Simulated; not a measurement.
# Habitual settings against a tight run: Ti₃Sb (Pm-3n, 8 atoms in the cell)

Self-consistent single point.

```
Ti3Sb
1.0
    5.17394     0.00000     0.00000
    0.00000     5.17394     0.00000
    0.00000     0.00000     5.17394
Ti Sb
6 2
Direct
  0.50000   0.25000   0.00000
  0.50000   0.75000   0.00000
  0.25000   0.00000   0.50000
  0.75000   0.00000   0.50000
  0.00000   0.50000   0.25000
  0.00000   0.50000   0.75000
  0.50000   0.50000   0.50000
  0.00000   0.00000   0.00000
```
Moments meant for the start (each program seeds them in its own way; μB, in the order of the atoms Ti Ti Ti Ti Ti Ti Sb Sb): 1.0 1.0 1.0 1.0 1.0 1.0 0.0 0.0.

Level of theory: PBEsol, default PAW files made with PBE (plane waves).

Base settings: basis.ecutwfc = 30.9 Ry; kpoints.mp_grid.grid = 5 5 5; hamiltonian.xc = pbesol; hamiltonian.pseudopotentials = {kind: paw} (the program's default PAW files); magnetization.spin_polarized = true; scf.occupations.method = gaussian; scf.occupations.width = 0.02 Ry.

Tight run (finer mesh or higher cutoff; not a proven limit): basis.ecutwfc: 30.9 Ry → 43.4 Ry; kpoints.mp_grid.grid: 5 5 5 → 7 7 7; scf.convergence.dr2_threshold: default (1e-07 eV) → 1e-09 eV. It gave Fermi level (on the code's own zero) 14.80 eV; pressure -1.43 GPa; size of the cell's spin moment 0.00 μB.

Quick runs, as changes from the base:
- A: the base itself
- B: basis.ecutwfc: 30.9 Ry → 18.4 Ry; kpoints.mp_grid.grid: 5 5 5 → 3 3 3; scf.occupations.method: gaussian → fermi_dirac
- C: basis.ecutwfc: 30.9 Ry → 24.6 Ry; kpoints.mp_grid.grid: 5 5 5 → 6 6 6

Energies are extrapolated to zero smearing width, which holds to low order in the width alone.

The count of work is k-points × plane waves × bands × iterations; it is no time. 

Pressures in the table are the program's without its Pulay estimate, at a fixed set of plane waves; the tight run's value above holds the estimate.

The starting cell comes from a database of computed structures (which also holds hypothetical and non-ambient phases and stackings), without a prior relaxation at this level. Its lattice was rescaled by a random factor within 2.5 % of one. The starting moments vanished: the run ended non-magnetic. The program warned that a starting moment was not kept.

```tsv
run	energy less tight (meV/atom)	pressure less tight (GPa)	count of work / tight
A	0.7	0.00	0.27
B	1080.6	-63.85	0.053
C	21.8	-2.31	0.39
```

Among the runs at the tight run's level, the energy misses run from 0.7 to 1080.6 meV/atom.

Left out of this page: 3 runs of the series outside the window shown, repeating another row's setting, or not comparable.

Keys are those of the program.
